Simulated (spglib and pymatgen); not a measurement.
## MnSnF6 structure problem

The cell below is in an arbitrary setting: basis, origin, orientation and order of atoms are not standard.

```
MnSnF6
1.0
   -8.26681     5.00544     2.45324
    0.65088    -5.44758    -1.29949
   -4.36720     7.39421     5.06618
F Mn Sn
6 1 1
Direct
  0.24663   0.24124   0.90046
  0.37340   0.50494   0.64806
  0.85616   0.52698   0.93380
  0.73053   0.00974   0.54333
  0.98293   0.79068   0.68140
  0.49903   0.02218   0.03853
  0.11478   0.01596   0.29093
  0.61478   0.51596   0.29093
```

Question: What is the symmetry of this crystal? Give space group, standard cell and sites.

Answer: Trigonal, point group -3, Pearson symbol hR8; the primitive cell holds 8 atoms. Sites, in one of the equivalent choices of origin:

Space group R-3, hexagonal axes (No. 148); a = 5.2669 Å, b = 5.2669 Å, c = 14.2434 Å, α = 90.00°, β = 90.00°, γ = 120.00°

```
atom  site  symmetry       x       y       z
----  ----  --------  ------  ------  ------
Mn      3b       -3.  0.0000  0.0000  0.5000
Sn      3a       -3.  0.0000  0.0000  0.0000
F      18f         1  0.3794  0.0111  0.2525
```

Coordinates from mp-20096 of the Materials Project (computed, not measured). Analysis: spglib and pymatgen, 0.01 Å.
